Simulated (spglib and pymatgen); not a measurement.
## Li2CrF6 in P2₁/c

Space group P2₁/c (No. 14); a = 4.5339 Å, b = 4.5405 Å, c = 9.8391 Å, α = 90.00°, β = 116.95°, γ = 90.00°

| atom | site | symmetry | x | y | z |
|---|---|---|---|---|---|
| Li | 4e | 1 | 0.6597 | 0.0003 | 0.6653 |
| Cr | 2a | -1 | 0.0000 | 0.0000 | 0.0000 |
| F | 4e | 1 | 0.0421 | 0.3070 | 0.3469 |
| F | 4e | 1 | 0.7180 | 0.2839 | 0.0006 |
| F | 4e | 1 | 0.3503 | 0.1945 | 0.1554 |

Question: How many optical modes are there at Γ, of which symmetry, and which show in IR and Raman spectra?

Answer: Point group 2/m, 18 atoms in the primitive cell, 54 modes. Γ = 12Ag + 12Bg + 15Au + 15Bu. Acoustic: Au + 2Bu. IR active: 14Au + 13Bu. Raman active: 12Ag + 12Bg. Silent: none. (Labels as in phonopy's character tables, standard setting.)

Question: State what symmetry allows for the dielectric, piezoelectric and elastic tensors.

Answer: 
```
Quantity                                                                                                     Value
------------------------  ----------------------------------------------------------------------------------------
Point group                                                                                                    2/m
Centre of inversion                                                                                            yes
Chiral (Sohncke) group                                                                                          no
Spontaneous polarisation                                                                                 forbidden
Dielectric tensor                                                       4 independent; non-zero ε11, ε22, ε33, ε13
Piezoelectric tensor                                                                                      all zero
Elastic tensor            13 independent; non-zero C11, C12, C13, C15, C22, C23, C25, C33, C35, C44, C46, C55, C66
```

(Cartesian frame: b along y, a along x; Voigt indices.)

Coordinates from mp-555112 of the Materials Project (computed, not measured). (spglib and pymatgen; tolerance 0.01 Å.)
